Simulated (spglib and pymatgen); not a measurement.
Pr₃PtI₃: one structure

```cif
data_I24Pr24Pt8
_chemical_formula_sum 'Pr24 Pt8 I24'
_space_group_name_H-M_alt 'I4122'
_space_group_IT_number 98
_space_group_name_Hall 'I 4bw 2bw'
_cell_length_a 12.66278
_cell_length_b 12.66278
_cell_length_c 12.57271
_cell_angle_alpha 90.000
_cell_angle_beta 90.000
_cell_angle_gamma 90.000
loop_
_atom_site_label
_atom_site_type_symbol
_atom_site_symmetry_multiplicity
_atom_site_Wyckoff_symbol
_atom_site_fract_x
_atom_site_fract_y
_atom_site_fract_z
_atom_site_occupancy
Pr1 Pr 16 g 0.62518 0.14439 0.02174 1
Pr2 Pr 8 d 0.10576 0.10576 0.50000 1
Pt1 Pt 8 e 0.37513 0.62487 0.00000 1
I1 I 16 g 0.12457 0.13377 0.24052 1
I2 I 8 e 0.11637 0.61637 0.25000 1
```

### Question
Compute the powder pattern for Mo Kα radiation (λ = 0.71073 Å).

### Answer
Simulated powder pattern, Mo Kα, λ = 0.71073 Å (kinematic, ideal powder, no thermal factors, no anomalous dispersion; the 30 strongest lines at most, above 1 %, up to 2θ = 45°):

```json
[
 {"2θ (°)": "4.55", "I/Imax (%)": "17", "hkl": "(110)"},
 {"2θ (°)": "4.57", "I/Imax (%)": "33", "hkl": "(101)"},
 {"2θ (°)": "11.18", "I/Imax (%)": "9.2", "hkl": "(222)"},
 {"2θ (°)": "12.08", "I/Imax (%)": "3.3", "hkl": "(312)"},
 {"2θ (°)": "12.11", "I/Imax (%)": "4.2", "hkl": "(213)"},
 {"2θ (°)": "12.89", "I/Imax (%)": "100", "hkl": "(400)"},
 {"2θ (°)": "12.98", "I/Imax (%)": "48", "hkl": "(004)"},
 {"2θ (°)": "13.68", "I/Imax (%)": "4.8", "hkl": "(411)+(330)"},
 {"2θ (°)": "15.15", "I/Imax (%)": "3.5", "hkl": "(332)"},
 {"2θ (°)": "15.17", "I/Imax (%)": "7.6", "hkl": "(323)"},
 {"2θ (°)": "16.46", "I/Imax (%)": "7.4", "hkl": "(510)+(501)"},
 {"2θ (°)": "18.27", "I/Imax (%)": "38", "hkl": "(440)"},
 {"2θ (°)": "18.34", "I/Imax (%)": "73", "hkl": "(404)"},
 {"2θ (°)": "21.47", "I/Imax (%)": "5.6", "hkl": "(622)"},
 {"2θ (°)": "22.48", "I/Imax (%)": "39", "hkl": "(444)"},
 {"2θ (°)": "23.82", "I/Imax (%)": "4.2", "hkl": "(712)+(552)"},
 {"2θ (°)": "23.88", "I/Imax (%)": "4.2", "hkl": "(525)"},
 {"2θ (°)": "25.95", "I/Imax (%)": "12", "hkl": "(800)"},
 {"2θ (°)": "26.14", "I/Imax (%)": "5.4", "hkl": "(008)"},
 {"2θ (°)": "28.42", "I/Imax (%)": "4.0", "hkl": "(626)"},
 {"2θ (°)": "29.07", "I/Imax (%)": "16", "hkl": "(840)"},
 {"2θ (°)": "29.12", "I/Imax (%)": "16", "hkl": "(804)"},
 {"2θ (°)": "29.24", "I/Imax (%)": "14", "hkl": "(408)"},
 {"2θ (°)": "31.96", "I/Imax (%)": "22", "hkl": "(844)"},
 {"2θ (°)": "32.08", "I/Imax (%)": "10", "hkl": "(448)"},
 {"2θ (°)": "37.16", "I/Imax (%)": "5.4", "hkl": "(808)"},
 {"2θ (°)": "39.39", "I/Imax (%)": "4.4", "hkl": "(884)"},
 {"2θ (°)": "39.49", "I/Imax (%)": "8.3", "hkl": "(848)"},
 {"2θ (°)": "41.58", "I/Imax (%)": "3.4", "hkl": "(12 4 0)"},
 {"2θ (°)": "43.75", "I/Imax (%)": "5.3", "hkl": "(12 4 4)"}
]
```

The structure is the DFT-relaxed one (GGA, GGA+U or r2SCAN) of Materials Project entry mp-653855. By spglib and pymatgen, symprec 0.01 Å.
